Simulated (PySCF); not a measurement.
Gas-phase reaction: 2 BO + SO3 → B2O3 + SO2

Method: PySCF energies plus ideal-gas RRHO corrections (1 bar). The comparison is the NASA 1993 polynomial table, which mixes measured and estimated data. After a fit of one offset per element over all species, the range-separated, M06-2X, PBE0/def2-QZVP and CCSD(T)/def2-TZVPP enthalpies, where run, lie to one side of the table for BO (+18 kJ/mol): a fault of the table's entry, another state or a shared error of the levels is possible; this was not checked at source. † marks an energy on the PBE0/def2-TZVP geometry and frequencies; other levels use their own. Open shells (unrestricted): BO (multiplicity 2); the rest are closed-shell singlets. B3LYP is the form with VWN-RPA correlation. The harmonic model lacks anharmonicity and excited electronic states, which grow with temperature; levels with a mode under 35 cm⁻¹ are left out. Soft modes under 120 cm⁻¹ make the harmonic entropy rough for B2O3. The table's entry may be an old estimate for BO, B2O3 (not checked at source). Warning, point group unlike the PBE0 one: B2O3 (PBE/def2-SVP).

ΔH° and ΔS° at 298 K: table -737 kJ, -132 J/K; B3LYP/def2-TZVP† -765 kJ, -130 J/K; M06-2X/def2-TZVP† -765 kJ, -130 J/K; PBE/def2-SVP -808 kJ, -127 J/K.

Q: With the heat capacities included, give log10 K at 500, 800, 1400, 2000, 2500 K for each.

A: 
| T (K) | table | B3LYP/def2-TZVP† | M06-2X/def2-TZVP† | PBE/def2-SVP |
|---|---|---|---|---|
| 500 | 70.1 | 73.2 | 73.1 | 77.8 |
| 800 | 41.3 | 43.2 | 43.2 | 46.2 |
| 1400 | 20.7 | 21.9 | 21.8 | 23.8 |
| 2000 | 12.6 | 13.4 | 13.4 | 14.9 |
| 2500 | 8.8 | 9.5 | 9.4 | 10.8 |
Ten kJ in ΔG° is worth 1.04 decades in K at 500 K and 0.21 at 2500 K. Holding ΔH° and ΔS° at their 298 K values would give 8.5 (table), 9.2 (B3LYP/def2-TZVP†), 9.2 (M06-2X/def2-TZVP†) at 2500 K.
